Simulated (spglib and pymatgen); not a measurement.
## CaCrF4 structure problem

This cell was written in a non-standard basis with a shifted origin.

```xyz
12
Lattice="2.7142 -2.7142 5.2922 5.4284 0.0000 -10.5845 -2.7142 2.7142 5.2922" Properties=species:S:1:pos:R:3 pbc="T T T"
Ca    -0.6557     1.5511     5.3121
Ca     2.0585    -1.1631     5.3121
Cr     4.7726    -1.1631    -2.6263
Cr     2.0585     1.5511    -2.6263
F      1.0599     0.5525     4.0439
F      3.7740    -0.1645    -6.5405
F      0.3429    -0.1645     6.5802
F      0.3429    -0.1645     9.3362
F      3.0571     0.5525    -1.2483
F      1.0599     0.5525     1.2880
F      3.0571     0.5525    -4.0043
F      3.7740    -0.1645     1.2880
```

Question: What is the symmetry of this crystal? Give space group, standard cell and sites.

Answer: Tetragonal, point group 4/mmm, Pearson symbol tI24; the primitive cell holds 12 atoms. Sites, in one of the equivalent choices of origin:

Space group I4/mcm (No. 140); a = 5.428 Å, b = 5.428 Å, c = 10.584 Å, α = 90.00°, β = 90.00°, γ = 90.00°

```json
[
 {"atom": "Ca", "site": "4a", "symmetry": "422", "x": "0.0000", "y": "0.0000", "z": "0.2500"},
 {"atom": "Cr", "site": "4d", "symmetry": "m.mm", "x": "0.0000", "y": "0.5000", "z": "0.0000"},
 {"atom": "F", "site": "16l", "symmetry": "..m", "x": "0.1840", "y": "0.3160", "z": "0.1302"}
]
```

Coordinates from mp-1388114 of the Materials Project (computed, not measured). (spglib and pymatgen; tolerance 0.01 Å.)
